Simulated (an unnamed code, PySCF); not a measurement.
Ligand exchange on a metal centre used in film growth or etching (Nb F-OH). Gas-phase values, no solvent. One relaxed conformer stands for each flexible species; it need not be the lowest.

Quantity: redistribution energy (mixed species minus the weighted end members), in kcal/mol.

Level 1: frozen-core CCSD(T)/def2-TZVPP // r2SCAN-D4/def2-SVP (unnamed code)
Level 2: PBE-D3(BJ)/def2-TZVP // r2SCAN-D4/def2-SVP (PySCF)
Level 3: B3LYP/6-311+G** (LANL2DZ on Nb) // r2SCAN-D4/def2-SVP (PySCF)
Level 4: SVWN5/6-31G* (LANL2DZ on Nb) // r2SCAN-D4/def2-SVP (PySCF)

```
species                                 level 2  level 3  level 4
--------------------------------------  -------  -------  -------
3 of 5 F replaced by OH: [Nb(F)2(OH)3]    -3.38    -6.06    -4.07
4 of 5 F replaced by OH: [Nb(F)(OH)4]     -4.43    -6.50    -3.77
2 of 5 F replaced by OH: [Nb(F)3(OH)2]    -3.86    -6.63    -3.42
1 of 5 F replaced by OH: [Nb(F)4(OH)]     -0.71    -4.00    -1.07
```

### Question
What does level 1 give for each?

### Answer

- 3 of 5 F replaced by OH: [Nb(F)2(OH)3]: -2.27
- 4 of 5 F replaced by OH: [Nb(F)(OH)4]: -4.94
- 2 of 5 F replaced by OH: [Nb(F)3(OH)2]: -3.85
- 1 of 5 F replaced by OH: [Nb(F)4(OH)]: -0.78
